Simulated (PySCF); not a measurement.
**From computed data to an observable: chemical shift, span and skew from a shielding tensor**

Si(F)2(Br)(Me) (CH₃BrF₂Si), SMILES C[Si](F)(F)Br. Atoms are numbered in the order given.

```xyz
8

C     -1.5803    -1.6151     0.0000
Si     0.0689    -0.8044     0.0000
F      0.9274    -1.2500     1.2896
F      0.9274    -1.2500    -1.2896
Br    -0.0686     1.3947     0.0000
H     -2.1557    -1.3255     0.8922
H     -2.1557    -1.3255    -0.8922
H     -1.4627    -2.7105     0.0000
```

The structure is a stationary point at r2SCAN-D4/def2-SVP.

GIAO shieldings from PBE/pcSseg-1 run with PySCF, non-relativistic, no solvent. The symmetric part of the tensor of Si2 has the principal values 306.5, 306.7, 375.2 ppm. The same nucleus in TMS has σ = 335.4 ppm at this level (PySCF, at its B3LYP-D3(BJ)/def2-TZVP geometry). Without spin–orbit terms, shifts of atoms bonded to Cl or Br come out too high.

Problem. Work out the isotropic shielding, the ²⁹Si shift against TMS, the span and the skew.

Solution. 
σ(iso) = (σ11 + σ22 + σ33)/3 = 329.5 ppm. δ = σ(ref) − σ(iso) = 335.4 − (329.5) = 5.9 ppm.
Span Ω = σ33 − σ11 = 68.7 ppm. Skew κ = 3(σ(iso) − σ22)/Ω = 0.99, an axial tensor. Tumbling in solution averages the tensor to δ; in a static solid the shielding alone would spread this spin-1/2 line over Ω.
